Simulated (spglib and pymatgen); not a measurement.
## Pr$_{2}$Ni$_{2}$I in P6₃/mmc

Space group P6₃/mmc (No. 194); a = b = 4.081 Å, c = 17.513 Å, α = β = 90.00°, γ = 120.00°

```csv
atom,site,symmetry,x,y,z
Pr,4e,3m.,0.0000,0.0000,0.1044
Ni,4f,3m.,0.3333,0.6667,0.0006
I,2d,-6m2,0.6667,0.3333,0.2500
```

In the conventional cell, repeated periodically, the Ni atom at (0.3333, 0.6667, 0.0006) of the first cell is removed; no atom relaxes.

Problem. What space group results, and how do the sites split?

Solution. Trigonal, point group 3m (order 6, from 24), Pearson symbol hP9. Geometry alone; nothing is said of energy. Sites in one of the equivalent settings:

Space group P3m1 (No. 156); a = b = 4.081 Å, c = 17.513 Å, α = β = 90.00°, γ = 120.00°

```csv
atom,site,symmetry,x,y,z
Pr,1a,3m.,0.0000,0.0000,0.6044
Pr,1a,3m.,0.0000,0.0000,0.3956
Pr,1a,3m.,0.0000,0.0000,0.1044
Pr,1a,3m.,0.0000,0.0000,0.8956
Ni,1c,3m.,0.6667,0.3333,0.5006
Ni,1b,3m.,0.3333,0.6667,0.4994
Ni,1c,3m.,0.6667,0.3333,0.9994
I,1c,3m.,0.6667,0.3333,0.2500
I,1b,3m.,0.3333,0.6667,0.7500
```

Coordinates from mp-568506 of the Materials Project (computed, not measured). (spglib and pymatgen; tolerance 0.01 Å.)
